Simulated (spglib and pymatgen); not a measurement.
**SrEuSeS in R3m**

Space group R3m, hexagonal axes (No. 160); a = b = 4.326 Å, c = 21.261 Å, α = β = 90.00°, γ = 120.00°

```csv
atom,site,symmetry,x,y,z
Sr,3a,3m,0.0000,0.0000,0.4968
Eu,3a,3m,0.0000,0.0000,0.0033
Se,3a,3m,0.0000,0.0000,0.2520
S,3a,3m,0.0000,0.0000,0.7478
```

### Question
Describe the stacking of atomic layers parallel to (100) and the surface mesh of an ideal cut.

### Answer
Surface mesh 4.326 Å × 21.261 Å, angle 90.0°, area 91.97 Å². The stacking repeats (up to a lateral shift) every 1.249 Å. Layers (atoms within 0.1 Å grouped), per mesh:

```
layer  height (Å)       atoms  gap to next (Å)
-----  ----------  ----------  ---------------
1            0.00  Eu S Se Sr             1.25
```

Coordinates from mp-1218270 of the Materials Project (computed, not measured). Analysis: spglib and pymatgen, 0.01 Å.
